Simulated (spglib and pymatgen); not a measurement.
Here is the system:

```yaml
crystal:
  lattice:
    - [6.92891, 0.00000, 0.00000]
    - [0.00000, 7.01450, 0.00000]
    - [-1.14086, 0.00000, 6.80635]
  atoms:
    - { symbol: Sm, position: [0.68070, 0.03553, 0.79041] }
    - { symbol: Sm, position: [0.31930, 0.96447, 0.20959] }
    - { symbol: Sm, position: [0.31930, 0.53553, 0.70959] }
    - { symbol: Sm, position: [0.68070, 0.46447, 0.29041] }
    - { symbol: S, position: [0.44633, 0.25966, 0.99206] }
    - { symbol: S, position: [0.55367, 0.74034, 0.00794] }
    - { symbol: S, position: [0.55367, 0.75966, 0.50794] }
    - { symbol: S, position: [0.44633, 0.24034, 0.49206] }
    - { symbol: Br, position: [0.91828, 0.37951, 0.70871] }
    - { symbol: Br, position: [0.08172, 0.62049, 0.29129] }
    - { symbol: Br, position: [0.08172, 0.87951, 0.79129] }
    - { symbol: Br, position: [0.91828, 0.12049, 0.20871] }
```

Q: What is the symmetry of this crystal? Give space group, standard cell and sites.

A: Monoclinic, point group 2/m, Pearson symbol mP12; the primitive cell holds 12 atoms. Sites, in one of the equivalent choices of origin:

Space group P2₁/c (No. 14); a = 6.9289 Å, b = 7.0145 Å, c = 6.9013 Å, α = 90.00°, β = 99.52°, γ = 90.00°

```csv
atom,site,symmetry,x,y,z
Sm,4e,1,0.6807,0.4645,0.2904
S,4e,1,0.4463,0.2403,0.4921
Br,4e,1,0.0817,0.6205,0.2913
```

The structure is the DFT-relaxed one (GGA, GGA+U or r2SCAN) of Materials Project entry mp-1208844. Analysis: spglib and pymatgen, 0.01 Å.
